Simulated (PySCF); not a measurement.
Gas-phase reaction: 4 AlO + Al₂H₆ + 2 O ⇌ 6 AlOH

Method: PySCF energies plus ideal-gas RRHO corrections (1 bar). † marks an energy on the PBE0/def2-TZVP geometry and frequencies. Open shells (unrestricted): AlO (multiplicity 2), O (multiplicity 3); the rest are closed-shell singlets. Spin-orbit splitting is ignored; it lowers the true energy and changes the entropy of O. B3LYP is the form with VWN-RPA correlation. Al₂H₆: computed as isolated molecules; such fragments, hydroxides, amides, oligomers or adducts are transient or little studied in the gas.

r2SCAN/def2-TZVP† gives ΔH°(298 K) = -1813 kJ.

What do PBE/def2-TZVP†, ωB97X-V/def2-TZVP†, B3LYP/def2-TZVP† give?

PBE/def2-TZVP†: -1885 kJ; ωB97X-V/def2-TZVP†: -1946 kJ; B3LYP/def2-TZVP†: -1905 kJ. For scale, ΔH°(298 K) is -1813 kJ at this level, -2023 kJ at ωB97M-V/def2-TZVP†, and runs from -2164 to -1813 kJ over the 12 levels computed.
